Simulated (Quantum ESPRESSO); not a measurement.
# Magnetic state of Mn3CoSi4 (B20 Mn3Co1Si4) from several starts

Wanted: the moments of Mn3CoSi4 (B20 Mn3Co1Si4) and the energy of each order that was tried.

Program: Quantum ESPRESSO 7.5. Level of theory: PBE; plane waves with GBRV 1.5 PBE potentials, no spin-orbit coupling. Results are calculated unless marked as measured.

## (1) The structure

The structure is trigonal, space group R3 (No. 146). Conventional cell: a = 6.408 Å, b = 6.408 Å, c = 7.848 Å, α = 90.00°, β = 90.00°, γ = 120.00°. Co has 7 Si at 2.31 to 2.52 Å nearest. Mn has 7 Si at 2.31 to 2.52 Å nearest. Nearest to Si lie 1 Co at 2.31 Å and 6 Mn at 2.38 to 2.52 Å. Nearest to Si lie 5 Mn at 2.31 to 2.52 Å and 2 Co at 2.38 to 2.52 Å. B20 cell with ordered substitution, parameters interpolated between the measured ends, not relaxed. Farther neighbours are not listed.

The cell was typed by rule, not taken from a database of measured structures.

## (2) Start 1: ferro ++++

The signs are those of the starting moments on the seeded atoms, the atoms that are given a moment.

Input file pw.in:

```
&CONTROL
  calculation = 'scf'
  prefix = 'pwscf'
  outdir = './tmp'
  pseudo_dir = './pseudo'
  disk_io = 'nowf'
/
&SYSTEM
  ibrav = 0
  celldm(1) = 8
  nat = 8
  ntyp = 3
  ecutwfc = 40
  ecutrho = 280
  nbnd = 55
  occupations = 'smearing'
  smearing = 'fd'
  degauss = 0.00367493
  nspin = 2
  starting_magnetization(1) = 0.0588
  starting_magnetization(2) = 0.1333
  starting_magnetization(3) = 0
/
&ELECTRONS
  conv_thr = 1.6d-08
  electron_maxstep = 150
  mixing_beta = 0.3
/
ATOMIC_SPECIES
Co     58.9332 co_pbe_v1.2.uspp.F.UPF
Mn     54.9380 mn_pbe_v1.5.uspp.F.UPF
Si     28.0850 si_pbe_v1.uspp.F.UPF
CELL_PARAMETERS alat
   1.0702936338349    0.0000000000000    0.0000000000000
   0.0000000000000    1.0702936338349    0.0000000000000
   0.0000000000000    0.0000000000000    1.0702936338349
ATOMIC_POSITIONS crystal
Co      0.1385000000    0.1385000000    0.1385000000
Mn      0.3615000000    0.8615000000    0.6385000000
Mn      0.8615000000    0.6385000000    0.3615000000
Mn      0.6385000000    0.3615000000    0.8615000000
Si      0.8447500000    0.8447500000    0.8447500000
Si      0.6552500000    0.1552500000    0.3447500000
Si      0.1552500000    0.3447500000    0.6552500000
Si      0.3447500000    0.6552500000    0.1552500000
K_POINTS automatic
10 10 10 0 0 0
```

Run with:

```bash
OMP_NUM_THREADS=1 mpirun -n 4 pw.x -nk 4 -in pw.in > pw.out
```

The log of the run:

```text
Program PWSCF v.7.5 starts

     Message from routine setup:
     using ibrav=0 with symmetry is DISCOURAGED, use correct ibrav instead

     K-points division:     npool     =       4
     Subspace diagonalization in iterative solution of the eigenvalue problem:

     G-vector sticks info
     --------------------
     sticks:   dense  smooth     PW     G-vecs:    dense   smooth      PW
     Sum        1617     941    285                49509    21559    3575

     Using Slab Decomposition

     bravais-lattice index     =            0
     lattice parameter (alat)  =       8.0000  a.u.
     unit-cell volume          =     627.7385 (a.u.)^3
     number of atoms/cell      =            8
     number of atomic types    =            3
     number of electrons       =        78.00
     number of Kohn-Sham states=           55
     kinetic-energy cutoff     =      40.0000  Ry
     charge density cutoff     =     280.0000  Ry
     scf convergence threshold =      1.6E-08
     mixing beta               =       0.3000
     number of iterations used =            8  plain     mixing
     Exchange-correlation= SLA  PW   PBE  PBE
                           (   1   4   3   4   0   0   0)

     celldm(1)=   8.000000  celldm(2)=   0.000000  celldm(3)=   0.000000
     celldm(4)=   0.000000  celldm(5)=   0.000000  celldm(6)=   0.000000

     crystal axes: (cart. coord. in units of alat)
               a(1) = (   1.070294   0.000000   0.000000 )
               a(2) = (   0.000000   1.070294   0.000000 )
               a(3) = (   0.000000   0.000000   1.070294 )

     reciprocal axes: (cart. coord. in units 2 pi/alat)
               b(1) = (  0.934323  0.000000  0.000000 )
               b(2) = (  0.000000  0.934323  0.000000 )
               b(3) = (  0.000000  0.000000  0.934323 )

     PseudoPot. # 1 for Co read from file:
     co_pbe_v1.2.uspp.F.UPF
     Pseudo is Ultrasoft + core correction, Zval = 17.0
     Generated by new atomic code, or converted to UPF format
     Using radial grid of  863 points,  6 beta functions with:
                l(1) =   0
                l(2) =   0
                l(3) =   1
                l(4) =   1
                l(5) =   2
                l(6) =   2
     Q(r) pseudized with  8 coefficients,  rinner =    1.200   1.200   1.200
                                                       1.200   1.200

     PseudoPot. # 2 for Mn read from file:
     mn_pbe_v1.5.uspp.F.UPF
     Pseudo is Ultrasoft + core correction, Zval = 15.0
     Generated by new atomic code, or converted to UPF format
     Using radial grid of  859 points,  6 beta functions with:
                l(1) =   0
                l(2) =   0
                l(3) =   1
                l(4) =   1
                l(5) =   2
                l(6) =   2
     Q(r) pseudized with  8 coefficients,  rinner =    0.950   0.950   0.950
                                                       0.950   0.950

     PseudoPot. # 3 for Si read from file:
     si_pbe_v1.uspp.F.UPF
     Pseudo is Ultrasoft + core correction, Zval =  4.0
     Generated by new atomic code, or converted to UPF format
     Using radial grid of  899 points,  6 beta functions with:
                l(1) =   0
                l(2) =   0
                l(3) =   1
                l(4) =   1
                l(5) =   2
                l(6) =   2
     Q(r) pseudized with  8 coefficients,  rinner =    0.900   0.900   0.900
                                                       0.900   0.900

     atomic species   valence    mass     pseudopotential
     Co               17.00    58.93320     Co( 1.00)
     Mn               15.00    54.93800     Mn( 1.00)
     Si                4.00    28.08500     Si( 1.00)

     Starting magnetic structure
     atomic species   magnetization
     Co              0.059
     Mn              0.133
     Si              0.000

      3 Sym. Ops. (no inversion) found

   Cartesian axes

     site n.     atom                  positions (alat units)
         1        Co     tau(   1) = (   0.1482357   0.1482357   0.1482357  )
         2        Mn     tau(   2) = (   0.3869111   0.9220580   0.6833825  )
         3        Mn     tau(   3) = (   0.9220580   0.6833825   0.3869111  )
         4        Mn     tau(   4) = (   0.6833825   0.3869111   0.9220580  )
         5        Si     tau(   5) = (   0.9041305   0.9041305   0.9041305  )
         6        Si     tau(   6) = (   0.7013099   0.1661631   0.3689837  )
         7        Si     tau(   7) = (   0.1661631   0.3689837   0.7013099  )
         8        Si     tau(   8) = (   0.3689837   0.7013099   0.1661631  )

     number of k points=   172  Fermi-Dirac smearing, width (Ry)=  0.0037

     Number of k-points >= 100: set verbosity='high' to print them.

     Dense  grid:    49509 G-vectors     FFT dimensions: (  45,  45,  45)

     Smooth grid:    21559 G-vectors     FFT dimensions: (  36,  36,  36)

     Check: negative core charge=   -0.000037
     Generating pointlists ...
     new r_m :   0.2246 (alat units)  1.7970 (a.u.) for type    1
     new r_m :   0.2246 (alat units)  1.7970 (a.u.) for type    2
     new r_m :   0.2246 (alat units)  1.7970 (a.u.) for type    3

     Initial potential from superposition of free atoms

     starting charge      75.4971, renormalised to      78.0000
     Starting wfcs are   68 randomized atomic wfcs

     Self-consistent Calculation

     iteration #  1     ecut=    40.00 Ry     beta= 0.30
     Davidson diagonalization with overlap
     ethr =  1.00E-02,  avg # of iterations =  3.7

     total energy              =    -965.12473750 Ry
     estimated scf accuracy    <      17.00707040 Ry

     total magnetization       =     2.44 Bohr mag/cell
     absolute magnetization    =     3.47 Bohr mag/cell

     iteration #  2     ecut=    40.00 Ry     beta= 0.30
     Davidson diagonalization with overlap
     ethr =  1.00E-02,  avg # of iterations =  3.0

     total energy              =    -969.78786792 Ry
     estimated scf accuracy    <      14.80045792 Ry

     total magnetization       =     4.58 Bohr mag/cell
     absolute magnetization    =     5.16 Bohr mag/cell

     iteration #  3     ecut=    40.00 Ry     beta= 0.30
     Davidson diagonalization with overlap
     ethr =  1.00E-02,  avg # of iterations =  2.0

     total energy              =    -970.67743169 Ry
     estimated scf accuracy    <       0.70423296 Ry

     total magnetization       =     4.66 Bohr mag/cell
     absolute magnetization    =     5.39 Bohr mag/cell

     [... further iterations left out ...]

     iteration # 30     ecut=    40.00 Ry     beta= 0.30
     Davidson diagonalization with overlap
     ethr =  6.69E-09,  avg # of iterations =  3.5

     total energy              =    -970.77323955 Ry
     estimated scf accuracy    <       0.00000704 Ry

     total magnetization       =     1.89 Bohr mag/cell
     absolute magnetization    =     2.51 Bohr mag/cell

     iteration # 31     ecut=    40.00 Ry     beta= 0.30
     Davidson diagonalization with overlap
     ethr =  6.69E-09,  avg # of iterations =  2.6

     total energy              =    -970.77325065 Ry
     estimated scf accuracy    <       0.00000037 Ry

     total magnetization       =     1.92 Bohr mag/cell
     absolute magnetization    =     2.54 Bohr mag/cell

     iteration # 32     ecut=    40.00 Ry     beta= 0.30
     Davidson diagonalization with overlap
     ethr =  4.77E-10,  avg # of iterations =  3.0

     total energy              =    -970.77325099 Ry
     estimated scf accuracy    <       0.00000012 Ry

     total magnetization       =     1.92 Bohr mag/cell
     absolute magnetization    =     2.54 Bohr mag/cell

     iteration # 33     ecut=    40.00 Ry     beta= 0.30
     Davidson diagonalization with overlap
     ethr =  1.60E-10,  avg # of iterations =  1.6

     Magnetic moment per site  (integrated on atomic sphere of radius R)
     atom   1 (R=0.225)  charge= 15.2756  magn= -0.1007
     atom   2 (R=0.225)  charge= 13.0128  magn=  0.6946
     atom   3 (R=0.225)  charge= 13.0128  magn=  0.6946
     atom   4 (R=0.225)  charge= 13.0128  magn=  0.6946
     atom   5 (R=0.225)  charge=  1.7555  magn= -0.0262
     atom   6 (R=0.225)  charge=  1.7491  magn= -0.0249
     atom   7 (R=0.225)  charge=  1.7491  magn= -0.0249
     atom   8 (R=0.225)  charge=  1.7491  magn= -0.0249

     End of self-consistent calculation

     Number of k-points >= 100: set verbosity='high' to print the bands.

     the Fermi energy is    15.6513 ev

!    total energy              =    -970.77325103 Ry
     estimated scf accuracy    <       0.00000001 Ry
     smearing contrib. (-TS)   =      -0.00304857 Ry
     internal energy E=F+TS    =    -970.77020246 Ry

     The total energy is F=E-TS. E is the sum of the following terms:
     one-electron contribution =    -553.82240338 Ry
     hartree contribution      =     320.48350256 Ry
     xc contribution           =    -130.21857148 Ry
     ewald contribution        =    -607.21273016 Ry

     total magnetization       =     1.92 Bohr mag/cell
     absolute magnetization    =     2.54 Bohr mag/cell

     convergence has been achieved in  33 iterations

=------------------------------------------------------------------------------=
   JOB DONE.
=------------------------------------------------------------------------------=
```

Run time: 18 min. Hardware: 4 MPI ranks of Intel Xeon at 2.70GHz, shared host; peak memory 1.3 GiB.

Spin moment in the atom's sphere by atom:

```tsv
atom	spin moment in the atom's sphere (μB)
Co1	-0.101
Mn2	0.695
Mn3	0.695
Mn4	0.695
Si5	-0.026
Si6	-0.025
Si7	-0.025
Si8	-0.025
```

This step gave:

* smearing term TS: 0.04148 eV
* magnetization: 1.921 μB
* absolute magnetization: 2.54 μB
* final state: ferromagnetic

The typed signs were not kept.

[end of part 1 of 2]

[Logs and program files are shortened in this print: banners, set-up blocks, solver, clock and traceback lines can be left out without a mark of their own.]

[Logs are printed without paths, hosts, clocks, repeated set-up lines and the standing remarks that a program may print on its own settings, such as how far it seeks lower states.]

[Hosts, paths, dates, database ids (printed as entryN), source tags and the programs' standing remarks are cut or masked in the printed files.]

[Where a cell is said to come from a database of computed structures, the database is the Materials Project.]
